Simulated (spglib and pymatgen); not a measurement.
KLiLuF₅: one structure

```cif
data_F20K4Li4Lu4
_chemical_formula_sum 'K4 Li4 Lu4 F20'
_space_group_name_H-M_alt 'P21/c'
_space_group_IT_number 14
_space_group_name_Hall '-P 2ybc'
_cell_length_a 6.31403
_cell_length_b 11.56009
_cell_length_c 6.15288
_cell_angle_alpha 90.000
_cell_angle_beta 114.047
_cell_angle_gamma 90.000
loop_
_atom_site_label
_atom_site_type_symbol
_atom_site_symmetry_multiplicity
_atom_site_Wyckoff_symbol
_atom_site_fract_x
_atom_site_fract_y
_atom_site_fract_z
_atom_site_occupancy
K1 K 4 e 0.05240 0.65110 0.03750 1
Li1 Li 4 e 0.44110 0.25500 0.03800 1
Lu1 Lu 4 e 0.31800 0.00240 0.17930 1
F1 F 4 e 0.27670 0.19210 0.22100 1
F2 F 4 e 0.33640 0.46980 0.04890 1
F3 F 4 e 0.04530 0.49250 0.32820 1
F4 F 4 e 0.53460 0.10400 0.03320 1
F5 F 4 e 0.71210 0.32780 0.22600 1
```

Problem. Treat the ions as point charges K +1, Li +1, Lu +3, F -1: what are the Madelung potentials and the lattice sum per formula unit?

Solution. Ewald energy -83.35 eV per KLiLuF5 (-8042 kJ/mol). Potentials: K (4e) -10.81 V, Li (4e) -13.93 V, Lu (4e) -27.90 V, F (4e at 0.277, 0.192, 0.221) 11.49 V, F (4e at 0.336, 0.470, 0.049) 11.85 V, F (4e at 0.045, 0.492, 0.328) 11.74 V, F (4e at 0.535, 0.104, 0.033) 11.99 V, F (4e at 0.712, 0.328, 0.226) 11.20 V (zero of potential: the cell average). This is the point-charge term alone, without repulsion, polarisation or covalency.

The structure is the DFT-relaxed one (GGA, GGA+U or r2SCAN) of Materials Project entry mp-1211480. (spglib and pymatgen; tolerance 0.01 Å.)
